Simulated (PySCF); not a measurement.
C₄H₇FO, SMILES F[C@H]1C[C@H](C1)O.

Geometry optimised at PBE0-D3(BJ)/def2-SVP. The structure was generated by enumeration; whether it is a known compound was not checked. Other conformers were not sampled.

Two levels are set side by side: TDA-PBE/def2-SVPD (PySCF) and TDA-LC-ωPBE/def2-SVPD (PySCF). Vertical, same geometry. The lowest singlet is HOMO→LUMO 100 % with PBE and HOMO→LUMO 82 % with the other functional; states are paired by order. Differences are taken from unrounded values.

```json
[
 {"quantity": "lowest singlet excitation (eV)", "TDA-LC-ωPBE": "7.46", "TDA-PBE": "6.10", "TDA-PBE minus TDA-LC-ωPBE": "-1.36"},
 {"quantity": "lowest triplet excitation (TDA) (eV)", "TDA-LC-ωPBE": "7.10", "TDA-PBE": "5.88", "TDA-PBE minus TDA-LC-ωPBE": "-1.22"}
]
```

Functionals without exact exchange tend to place singlet excitations lower, as here. Differences between two approximate levels are no errors against the true value.

Rough cost on one machine, each run with all the roots and properties that it gave: TDA-LC-ωPBE against TDA-PBE about 4 times.
